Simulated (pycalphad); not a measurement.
CALPHAD calculation (pycalphad, COST 507 light-alloy database (1999)), 1 atm. No gas phase is included, though pure Zn would boil below 1330 K. These are 1990s assessments: newer ones move some temperatures and phases. Phase fractions are per mole of atoms.

Give the equilibrium state of Cr-14.4Zn (wt.%) at 650 K.

bcc, fraction 0.873, with 0.01 Zn wt.%; CRZN13, fraction 0.127, with 94.2 Zn wt.%.

Give the equilibrium state of Cr-14.4Zn (wt.%) at 1330 K.

bcc, fraction 0.868, with <0.01 Zn wt.%; liquid, fraction 0.132, with 91.4 Zn wt.%.

Database names, with the compositions (at.%) that they take in these runs: CRZN13: Zn 93 Cr 7.
